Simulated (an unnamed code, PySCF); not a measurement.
BHN, SMILES [B]=N (connectivity only; charge and spin as stated), charge +1, multiplicity 1.

Geometry: ωB97X-D3(BJ)/def2-TZVPD. The spin state was assumed, not searched. The isomer is the one that the SMILES or the coordinates give; other isomers of the formula were not compared.

Two levels are set side by side: PBE/def2-TZVPD (unnamed code) and EOM-CCSD/aug-cc-pVDZ (PySCF). PBE by ΔSCF, the other level by its IP root; same geometry, the bases differ. Differences are taken from unrounded values.

```csv
quantity,PBE
vertical ionisation energy (eV),20.69
```

Q: These are the PBE values. What does EOM-CCSD give? (Estimate from the structure and the level; the computed values follow.)

A: 
```json
[
 {"quantity": "vertical ionisation energy (eV)", "EOM-CCSD": "20.51", "PBE minus EOM-CCSD": "0.18"}
]
```

Here PBE gives about what the other level gives.
